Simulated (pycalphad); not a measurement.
An equivalent pycalphad script:

```python
from pycalphad import Database, equilibrium, calculate, variables as v
import numpy as np
db = Database('COST507.tdb')
comps = ['AL', 'ZR', 'VA']
phases = ['AL2ZR', 'AL2ZR3', 'AL3ZR', 'AL3ZR2', 'AL3ZR5', 'AL4ZR5', 'ALZR', 'ALZR2', 'ALZR3', 'BCC_A2', 'FCC_A1', 'HCP_A3', 'LIQUID', 'OMEGA']
eq = equilibrium(db, comps, phases, {v.X('ZR'): 0.4128, v.T: np.arange(1850, 499, -75), v.P: 101325, v.N: 1}, output=['HM', 'SM'])
```

All values are pycalphad results on the COST 507 light-alloy database (1999) (1 atm), not direct measurements. The data set is of 1999 and partly superseded. Amounts are mole fractions of atoms. Diffusion is slow at the low end, where real alloys seldom reach equilibrium.

Results at three of the temperatures:

```
T = 1625.00 K, P = 101325 Pa, N = 1 mol of atoms
G = -126459 J/mol, H = -5014 J/mol, S = 74.74 J/(mol K)  (SER reference)
chemical potentials (J/mol): Al -126159, Zr -126885
phase             fraction      x(Al)      x(Zr)
AL3ZR2              0.9177     0.6000     0.4000
AL4ZR5              0.0823     0.4444     0.5556
```

```
T = 1550.00 K, P = 101325 Pa, N = 1 mol of atoms
G = -120914 J/mol, H = -7590 J/mol, S = 73.11 J/(mol K)  (SER reference)
chemical potentials (J/mol): Al -121403, Zr -120218
phase             fraction      x(Al)      x(Zr)
AL3ZR2              0.9177     0.6000     0.4000
AL4ZR5              0.0823     0.4444     0.5556
```

```
T = 575.00 K, P = 101325 Pa, N = 1 mol of atoms
G = -63064 J/mol, H = -39219 J/mol, S = 41.47 J/(mol K)  (SER reference)
chemical potentials (J/mol): Al -69777, Zr -53514
phase             fraction      x(Al)      x(Zr)
AL3ZR2              0.8720     0.6000     0.4000
ALZR                0.1280     0.5000     0.5000
```

Changes of the phase set, refined by bisection:

```tsv
T (°C)	phases above	phases below
1492.2	AL3ZR2 + LIQUID	AL3ZR2 + AL4ZR5
1256.3	AL3ZR2 + AL4ZR5	AL3ZR2 + ALZR
```

Database names, with the compositions (at.%) that they take in these runs: AL3ZR2: Al 60 Zr 40; AL4ZR5: Zr 56 Al 44; ALZR: Al 50 Zr 50.
